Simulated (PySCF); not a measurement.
Gas-phase reaction: 2 GaNH₂ + 2 H₂ = Ga₂H₆ + N₂H₂

Energies from PySCF, thermal terms from the rigid-rotor harmonic-oscillator model, ideal gas at 1 bar. † marks an energy on the PBE0/def2-TZVP geometry and frequencies. CCSD(T) freezes the core. All species are closed-shell singlets. Ga: all electrons, no relativistic terms. GaNH₂, Ga₂H₆: computed as isolated molecules; such fragments, hydroxides, amides, oligomers or adducts are transient or little studied in the gas. CCSD(T) isn't extrapolated to the basis-set limit; its ΔH°(298 K) is 127.0 kJ in def2-SVP and 147.7 kJ in def2-TZVPP. The harmonic model lacks anharmonicity and excited electronic states, which grow with temperature; levels with a mode under 35 cm⁻¹ are left out.

ΔH° and ΔS° at 298 K: BLYP/def2-TZVP† 232 kJ, -249 J/K; CCSD(T)/def2-TZVPP† 148 kJ, -249 J/K; M06-2X/def2-TZVP† 202 kJ, -249 J/K.

### Question
With the heat capacities included, give log10 K (1 bar) at 500, 600, 800, 1400, 1800 K from BLYP/def2-TZVP†, CCSD(T)/def2-TZVPP†, M06-2X/def2-TZVP†.

### Answer
```
T (K)  BLYP/def2-TZVP†  CCSD(T)/def2-TZVPP†  M06-2X/def2-TZVP†
-----  ---------------  -------------------  -----------------
500              -37.4                -28.6              -34.3
600              -33.5                -26.1              -30.9
800              -28.6                -23.1              -26.6
1400             -22.1                -18.9              -21.0
1800             -20.0                -17.6              -19.2
```
